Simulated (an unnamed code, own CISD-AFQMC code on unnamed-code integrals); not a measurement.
CH3Al, SMILES `[CH][AlH2]` (lower triplet) (charge 0, multiplicity 3). This triplet lies 0.80 eV below the relaxed singlet at the level composite: frozen-core CCSD(T) with HF/cc-pVQZ and the correlation energy extrapolated as X^-3 from cc-pVTZ and cc-pVQZ, plus CCSDT(Q) minus CCSD(T) in cc-pVDZ // PBE0-D3(BJ)/def2-TZVP (unnamed code).

Cartesian coordinates (Å):
SMILES: [CH][AlH2]
```xyz
5

C      1.2207    -0.1093    -0.0392
Al    -0.6598     0.0596     0.0218
H      2.2976    -0.2076    -0.0761
H     -1.3029     1.5015     0.1454
H     -1.5557    -1.2442    -0.0520
```
Charge 0, spin multiplicity 3.

Frozen-core energies in cc-pVDZ from the unnamed code at a geometry from PBE0-D3(BJ)/def2-TZVP; the HF reference has <S^2> = 2.02 and the T1 diagnostic is 0.014.

| level | energy (Ha) |
|---|---|
| HF | -281.43593 |
| MP2 | -281.58711 |
| CCSD | -281.62313 |

Question: Estimate the energies of CCSD(T), CCSDT, phaseless AFQMC, CISD trial (own CISD-AFQMC code on the unnamed code integrals; ±0.13 mHa) and CCSDT(Q), and give each level's difference from CCSDT(Q).

Answer: 
```json
[
 {"level": "MP2", "energy (Ha)": "-281.58711", "difference from CCSDT(Q) (mHa)": "40.60"},
 {"level": "CCSD", "energy (Ha)": "-281.62313", "difference from CCSDT(Q) (mHa)": "4.58"},
 {"level": "CCSD(T)", "energy (Ha)": "-281.62666", "difference from CCSDT(Q) (mHa)": "1.06"},
 {"level": "CCSDT", "energy (Ha)": "-281.62753", "difference from CCSDT(Q) (mHa)": "0.19"},
 {"level": "phaseless AFQMC, CISD trial (own CISD-AFQMC code on the unnamed code integrals; ±0.13 mHa)", "energy (Ha)": "-281.62758", "difference from CCSDT(Q) (mHa)": "0.13"},
 {"level": "CCSDT(Q)", "energy (Ha)": "-281.62771", "difference from CCSDT(Q) (mHa)": "0.00"}
]
```
